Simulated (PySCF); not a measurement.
Gas-phase reaction: 2 GeH₃ + C₂H₂ (acetylene) + 2 H₂ → 2 CH₃GeH₃

Energies from PySCF, thermal terms from the rigid-rotor harmonic-oscillator model, ideal gas at 1 bar. † marks an energy on the PBE0/def2-TZVP geometry and frequencies; other levels use their own. MP2 freezes the core. 6-31G* has spherical d functions here. Open shells (unrestricted): GeH₃ (multiplicity 2); the rest are closed-shell singlets. B3LYP is the form with VWN-RPA correlation. Ge: all electrons, no relativistic terms. GeH₃: computed as isolated molecules; such fragments, hydroxides, amides, oligomers or adducts are transient or little studied in the gas. MP2 isn't extrapolated to the basis-set limit; its ΔH°(298 K) is -598.8 kJ in def2-SVP and -613.7 kJ in def2-TZVPP. The harmonic model lacks anharmonicity and excited electronic states, which grow with temperature; levels with a mode under 35 cm⁻¹ are left out. Internal rotation in CH₃GeH₃ is treated as a harmonic vibration of one conformer, which makes the entropy rough.

ΔH° and ΔS° at 298 K: B3LYP/def2-TZVP† -570 kJ, -382 J/K; BLYP/def2-TZVP† -531 kJ, -382 J/K; HF/6-31G* -536 kJ, -382 J/K; MP2/def2-SVP† -599 kJ, -382 J/K; PBE/def2-SVP -624 kJ, -382 J/K.

**Question.** With the heat capacities included, give log10 K (1 bar) at 600, 1000, 1200, 1400, 2500 K from B3LYP/def2-TZVP†, BLYP/def2-TZVP†, HF/6-31G*, MP2/def2-SVP†, PBE/def2-SVP.

**Answer.** 
```
T (K)  B3LYP/def2-TZVP†  BLYP/def2-TZVP†  HF/6-31G*  MP2/def2-SVP†  PBE/def2-SVP
-----  ----------------  ---------------  ---------  -------------  ------------
600                29.3             25.9       26.3           31.8          34.1
1000                9.2              7.1        7.3           10.7          12.1
1200                4.2              2.5        2.6            5.4           6.6
1400                0.6             -0.9       -0.8            1.7           2.7
2500               -8.5             -9.3       -9.4           -7.9          -7.3
```
